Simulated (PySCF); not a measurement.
Ge(H)2(SeH)2 (GeH₄Se₂), SMILES [SeH][GeH2][SeH]. The structure is a stationary point at PBE-D3(BJ)/def2-SVP. This is a generated structure with no PubChem entry under its InChIKey; it may be hypothetical. Other conformers were not sampled.

Computed equilibrium geometry at PBE-D3(BJ)/def2-SVP (PySCF confirms it by a frequency run) as bond lengths and angles, and its point group (one conformer of several):
point group C2.
Atoms: Ge1 Se2 Se3 H4 H5 H6 H7. Bond lengths (Å): Ge1–Se2 2.377, Ge1–Se3 2.377, Ge1–H4 1.551, Ge1–H5 1.551, Se2–H6 1.485, Se3–H7 1.485. Bond angles (°): Se2–Ge1–Se3 113.5, Se2–Ge1–H4 104.0, Se2–Ge1–H5 112.0, Se3–Ge1–H4 112.0, Se3–Ge1–H5 104.0, H4–Ge1–H5 111.5, Ge1–Se2–H6 92.2, Ge1–Se3–H7 92.2.
Charge 0, spin multiplicity 1.
